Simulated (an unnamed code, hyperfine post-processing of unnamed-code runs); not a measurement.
# From spin density to shift: 7Li in Li2MnF4

A spin-polarised calculation (DFT, PBEsol+U, plane-wave PAW, default files (PAW set soft_2), collinear spin, scalar-relativistic; the unnamed code) with all Mn moments parallel (S = 2.5 each) puts a spin density ρ↑ − ρ↓ of 0.00286 e/Å³, counted along the moments, at one Li nucleus (4 Mn through links of 116° (4)). Take g = 2, spin-only moments and Θ = 0 K (a pure Curie law); γ/2π of 7Li is 16.5483 MHz/T.

**Task.** Find the contact field, the hyperfine constant and the contact shift at 320 K and 290 K, supposing that the crystal is a paramagnet with these local moments at both.

1. A spin density ρ_s carries a moment density μB ρ_s, and the contact field is B_c = (2μ₀/3) μB ρ_s. For 1 e/Å³ that is 7.769 T, so B_c = 0.02222 T.

2. With H = A S·I summed over the ions, A = γB_c/(2πS) = 16.5483 × 0.02222 / 2.5 = 0.147 MHz.

3. In a field B0 the paramagnet reaches only a fraction of saturation, M/M_sat = g μB (S + 1) B0 / [3 k_B (T − Θ)]. At 320 K this is 4.8979e-03 per tesla, or 1.15 % at 2.35 T.

4. The shift is that fraction of B_c over B0, so B0 drops out: δ = 0.02222 × 4.8979e-03 × 10⁶ = 109 ppm at 320 K.

5. At 290 K it scales by (320 − Θ)/(290 − Θ) = 1.103, to 120 ppm.

6. The sign says that the spin at the nucleus is parallel to the Mn moments, as where half-filled orbitals delocalise onto the site. Over this level and the 2 others of the session's ladder with the same moment and an open gap (any hybrids aside), the field runs from 0.0175 to 0.0222 T. Orbital and pseudocontact parts are not included.

Wall times in the study that this comes from, which may hold more runs than are used here (unnamed code, Li2MnF4, 14 atoms), all on 4 threads of Arm Neoverse V2, shared host:

| run | level | k-mesh | cutoff | runs | wall time |
| --- | --- | --- | --- | --- | --- |
| relaxation of atoms and fields at the nuclei | PBEsol+U, spin-polarised | 3×5×4 | 420 eV | 1 | 26 s |
| SCF and fields at the nuclei | PBEsol+U, spin-polarised | 3×5×5 | 420 eV | 3 | 9.2 to 18 s each |
| SCF and fields at the nuclei | r2SCAN, spin-polarised | 3×5×5 | 500 eV | 1 | 38 s |
| SCF and fields at the nuclei (altered settings) | PBEsol+U, spin-polarised | 1×1×1 | 420 eV | 1 | 2 s |
| SCF and fields at the nuclei (altered settings) | PBEsol+U, spin-polarised | 3×5×5 | 420 eV | 1 | 16 s |

[Hosts, paths, dates, database ids (printed as entryN), source tags and the programs' standing remarks are cut or masked in the printed files.]
